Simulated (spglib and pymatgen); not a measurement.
**Yb₃Ga₉Pd₂ in Immm**

Space group Immm (No. 71); a = 4.3068 Å, b = 9.6984 Å, c = 12.4516 Å, α = β = γ = 90.00°

| atom | site | symmetry | x | y | z |
|---|---|---|---|---|---|
| Yb | 2c | mmm | 0.0000 | 0.0000 | 0.5000 |
| Yb | 4i | mm2 | 0.0000 | 0.0000 | 0.2017 |
| Ga | 8l | m.. | 0.0000 | 0.2800 | 0.3639 |
| Ga | 8l | m.. | 0.0000 | 0.3658 | 0.1559 |
| Ga | 2b | mmm | 0.5000 | 0.0000 | 0.0000 |
| Pd | 4g | m2m | 0.0000 | 0.1793 | 0.0000 |

**Question.** Describe the stacking of atomic layers parallel to (110) and the surface mesh of an ideal cut.

**Answer.** Surface mesh 8.180 Å × 8.180 Å, angle 99.1°, area 66.07 Å². The stacking repeats (up to a lateral shift) every 3.936 Å. Layers (atoms within 0.1 Å grouped), per mesh:

```
layer  height (Å)  atoms  gap to next (Å)
-----  ----------  -----  ---------------
1            0.00    Yb3             0.71
2            0.71     Pd             0.40
3            1.10    Ga2             0.34
4            1.44    Ga2             0.53
5            1.97     Ga             0.53
6            2.50    Ga2             0.34
7            2.83    Ga2             0.40
8            3.23     Pd             0.71
```

Structure: Materials Project mp-1104297, relaxed with DFT. Analysis: spglib and pymatgen, 0.01 Å.
